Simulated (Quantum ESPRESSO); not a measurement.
# Band energies of BaMg2As2

```
CELL_PARAMETERS angstrom
      4.49298     0.00000     0.00000
     -2.24649     3.89103     0.00000
      0.00000     0.00000     7.77006
ATOMIC_POSITIONS crystal
  Mg 0.66667 0.33333 0.37726
  Mg 0.33333 0.66667 0.62274
  As 0.66667 0.33333 0.72476
  As 0.33333 0.66667 0.27524
  Ba 0.00000 0.00000 0.00000
```

LDA (pw.x of Quantum ESPRESSO, ONCV potentials, without SOC); path ΓMKΓALHA,LM,KH; energies in eV from the valence-band maximum.

```
k (1/Å)  point  band 26  band 27  band 28  band 29  band 30  band 31  band 32  band 33
-------  -----  -------  -------  -------  -------  -------  -------  -------  -------
0.00         Γ    -0.85    -0.85    -0.07     0.00     0.00     1.25     2.07     2.38
0.20              -1.31    -0.90    -0.87    -0.26    -0.18     1.78     2.25     2.87
0.40              -2.29    -1.64    -1.02    -0.66    -0.53     1.66     2.49     3.80
0.61              -2.74    -1.68    -1.14    -1.05    -0.81     1.19     3.12     3.81
0.81         M    -2.82    -1.43    -1.29    -1.19    -0.92     1.02     3.34     3.47
1.04              -2.97    -2.01    -1.26    -1.20    -0.94     1.93     3.47     3.60
1.27         K    -3.12    -2.69    -1.09    -1.09    -1.08     3.28     3.28     3.28
1.46              -2.99    -2.35    -1.30    -1.19    -0.84     2.74     2.90     3.50
1.83              -1.95    -1.74    -1.09    -0.83    -0.24     2.11     2.35     3.05
2.02              -1.24    -0.91    -0.76    -0.33    -0.07     1.73     2.34     2.69
2.21         Γ    -0.85    -0.85    -0.07     0.00     0.00     1.25     2.07     2.38
2.61         A    -1.70    -0.52    -0.52    -0.47    -0.47     1.82     2.57     3.01
2.77              -1.74    -0.86    -0.72    -0.58    -0.39     2.17     2.62     3.02
2.93              -2.16    -1.01    -0.99    -0.90    -0.36     2.02     2.86     3.20
3.26              -3.12    -1.62    -1.46    -0.55    -0.41     1.37     2.25     3.06
3.42         L    -3.18    -1.75    -1.52    -0.46    -0.42     1.26     2.12     2.99
3.65              -3.09    -1.89    -1.64    -1.12    -0.75     1.73     2.70     3.51
3.88         H    -2.98    -2.22    -1.81    -1.23    -1.23     2.48     2.48     4.09
4.04              -3.03    -2.07    -1.58    -1.38    -0.99     2.22     2.54     3.95
4.19              -2.98    -1.72    -1.33    -1.16    -0.82     2.08     2.44     3.83
4.35              -2.64    -1.30    -1.14    -0.93    -0.69     2.16     2.53     3.51
4.66              -1.73    -0.84    -0.73    -0.48    -0.47     2.19     2.56     3.01
4.82         A    -1.70    -0.52    -0.52    -0.47    -0.47     1.82     2.57     3.01
4.82         L    -3.18    -1.75    -1.52    -0.46    -0.42     1.26     2.12     2.99
5.22         M    -2.82    -1.43    -1.29    -1.19    -0.92     1.02     3.34     3.47
5.22         K    -3.12    -2.69    -1.09    -1.09    -1.08     3.28     3.28     3.28
5.36              -3.09    -2.62    -1.23    -1.12    -1.12     2.92     2.92     3.44
5.62         H    -2.98    -2.22    -1.81    -1.23    -1.23     2.48     2.48     4.09
```

The LDA gap is indirect, 1.02 eV, from Γ to M; the smallest direct gap is 1.25 eV.

Spin-orbit splittings are left out.

Geometry of the Materials Project entry, not relaxed at this level.

The structure is a Materials Project entry; no match was found in the copy of COD used, and its stability was not checked.
